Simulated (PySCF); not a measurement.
Gas-phase reaction: SnO + H2O ⇌ SnH2 + 2 O

Method: PySCF energies (xtb for GFN2) plus ideal-gas RRHO corrections (1 bar). † marks an energy on the PBE0/def2-TZVP geometry and frequencies; other levels use their own. MP2 and CCSD(T) freeze the core. Open shells (unrestricted): O (multiplicity 3, electronic degeneracy 9); the rest are closed-shell singlets. GFN2 has no spin-polarisation term. Spin-orbit splitting is ignored; it lowers the true energy and changes the entropy of O. Sn: scalar-relativistic def2 core potential, no spin-orbit coupling. SnH2: computed as isolated molecules; such fragments, hydroxides, amides, oligomers or adducts are transient or little studied in the gas. MP2 isn't extrapolated to the basis-set limit; its ΔH°(298 K) is 922.5 kJ in def2-SVP and 1021.2 kJ in def2-TZVPP. CCSD(T) isn't extrapolated to the basis-set limit; its ΔH°(298 K) is 827.0 kJ in def2-SVP and 910.6 kJ in def2-TZVPP. The harmonic model lacks anharmonicity and excited electronic states, which grow with temperature; levels with a mode under 35 cm⁻¹ are left out. Warning, large T1 diagnostic: SnO (CCSD(T)/def2-SVP†, CCSD(T)/def2-TZVPP†).

ΔH° and ΔS° at 298 K: CCSD(T)/def2-SVP† 827 kJ, 132 J/K; CCSD(T)/def2-TZVPP† 911 kJ, 132 J/K; GFN2-xTB 1544 kJ, 133 J/K; MP2/def2-TZVPP† 1021 kJ, 132 J/K; ωB97M-V/def2-TZVP† 912 kJ, 132 J/K; ωB97X-V/def2-TZVP† 906 kJ, 132 J/K.

### Question
With the heat capacities included, give log10 K (1 bar) at 500, 1000, 1200, 1800, 2000 K from CCSD(T)/def2-SVP†, CCSD(T)/def2-TZVPP†, GFN2-xTB, MP2/def2-TZVPP†, ωB97M-V/def2-TZVP†, ωB97X-V/def2-TZVP†.

### Answer
```tsv
T (K)	CCSD(T)/def2-SVP†	CCSD(T)/def2-TZVPP†	GFN2-xTB	MP2/def2-TZVPP†	ωB97M-V/def2-TZVP†	ωB97X-V/def2-TZVP†
500	-79.4	-88.1	-154.2	-99.7	-88.3	-87.7
1000	-35.9	-40.3	-73.3	-46.1	-40.3	-40.1
1200	-28.6	-32.2	-59.8	-37.1	-32.3	-32.1
1800	-16.4	-18.8	-37.1	-22.0	-18.8	-18.7
2000	-13.9	-16.1	-32.6	-19.0	-16.1	-16.0
```
